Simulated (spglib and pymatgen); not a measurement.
**Nd2CdSb4: a form to analyse**

Space group P-4m2 (No. 115); a = 4.3264 Å, b = 4.3264 Å, c = 11.0732 Å, α = 90.00°, β = 90.00°, γ = 90.00°

```tsv
atom	site	symmetry	x	y	z
Nd	2g	2mm.	0.0000	0.5000	0.2333
Cd	1c	-4m2	0.5000	0.5000	0.5000
Sb	2g	2mm.	0.5000	0.0000	0.3318
Sb	1b	-4m2	0.5000	0.5000	0.0000
Sb	1a	-4m2	0.0000	0.0000	0.0000
```

Q: Which lines does a powder of this crystal give with Cu Kα1 radiation (λ = 1.54056 Å)?

A: Simulated powder pattern, Cu Kα1, λ = 1.54056 Å (kinematic, ideal powder, no thermal factors, no anomalous dispersion; the 30 strongest lines at most, above 1 %, up to 2θ = 90°):

```json
[
 {"2θ (°)": "20.51", "d (Å)": "4.326", "I/Imax (%)": "3.9", "hkl": "(100)"},
 {"2θ (°)": "22.04", "d (Å)": "4.030", "I/Imax (%)": "9.2", "hkl": "(101)"},
 {"2θ (°)": "24.09", "d (Å)": "3.691", "I/Imax (%)": "7.9", "hkl": "(003)"},
 {"2θ (°)": "26.12", "d (Å)": "3.409", "I/Imax (%)": "28", "hkl": "(102)"},
 {"2θ (°)": "29.17", "d (Å)": "3.059", "I/Imax (%)": "3.6", "hkl": "(110)"},
 {"2θ (°)": "30.29", "d (Å)": "2.949", "I/Imax (%)": "10", "hkl": "(111)"},
 {"2θ (°)": "31.84", "d (Å)": "2.808", "I/Imax (%)": "16", "hkl": "(103)"},
 {"2θ (°)": "32.31", "d (Å)": "2.768", "I/Imax (%)": "12", "hkl": "(004)"},
 {"2θ (°)": "33.44", "d (Å)": "2.678", "I/Imax (%)": "100", "hkl": "(112)"},
 {"2θ (°)": "38.58", "d (Å)": "2.332", "I/Imax (%)": "14", "hkl": "(104)"},
 {"2θ (°)": "41.72", "d (Å)": "2.163", "I/Imax (%)": "36", "hkl": "(200)"},
 {"2θ (°)": "44.08", "d (Å)": "2.053", "I/Imax (%)": "3.4", "hkl": "(114)"},
 {"2θ (°)": "46.00", "d (Å)": "1.971", "I/Imax (%)": "15", "hkl": "(105)"},
 {"2θ (°)": "48.75", "d (Å)": "1.866", "I/Imax (%)": "4.6", "hkl": "(203)"},
 {"2θ (°)": "49.89", "d (Å)": "1.827", "I/Imax (%)": "9.2", "hkl": "(212)"},
 {"2θ (°)": "53.42", "d (Å)": "1.714", "I/Imax (%)": "7.5", "hkl": "(213)"},
 {"2θ (°)": "53.73", "d (Å)": "1.705", "I/Imax (%)": "11", "hkl": "(204)"},
 {"2θ (°)": "58.12", "d (Å)": "1.586", "I/Imax (%)": "8.4", "hkl": "(214)"},
 {"2θ (°)": "58.35", "d (Å)": "1.580", "I/Imax (%)": "4.1", "hkl": "(116)"},
 {"2θ (°)": "60.47", "d (Å)": "1.530", "I/Imax (%)": "12", "hkl": "(220)"},
 {"2θ (°)": "62.46", "d (Å)": "1.486", "I/Imax (%)": "5.5", "hkl": "(107)"},
 {"2θ (°)": "63.83", "d (Å)": "1.457", "I/Imax (%)": "11", "hkl": "(215)"},
 {"2θ (°)": "66.49", "d (Å)": "1.405", "I/Imax (%)": "4.2", "hkl": "(117)"},
 {"2θ (°)": "66.55", "d (Å)": "1.404", "I/Imax (%)": "3.0", "hkl": "(206)"},
 {"2θ (°)": "70.25", "d (Å)": "1.339", "I/Imax (%)": "4.9", "hkl": "(224)"},
 {"2θ (°)": "70.89", "d (Å)": "1.328", "I/Imax (%)": "22", "hkl": "(312)"},
 {"2θ (°)": "77.95", "d (Å)": "1.225", "I/Imax (%)": "5.8", "hkl": "(217)"},
 {"2θ (°)": "79.19", "d (Å)": "1.208", "I/Imax (%)": "3.0", "hkl": "(305)"},
 {"2θ (°)": "88.80", "d (Å)": "1.101", "I/Imax (%)": "2.6", "hkl": "(324)"},
 {"2θ (°)": "88.99", "d (Å)": "1.099", "I/Imax (%)": "2.6", "hkl": "(316)"}
]
```

Coordinates from mp-1220339 of the Materials Project (computed, not measured). (spglib and pymatgen; tolerance 0.01 Å.)
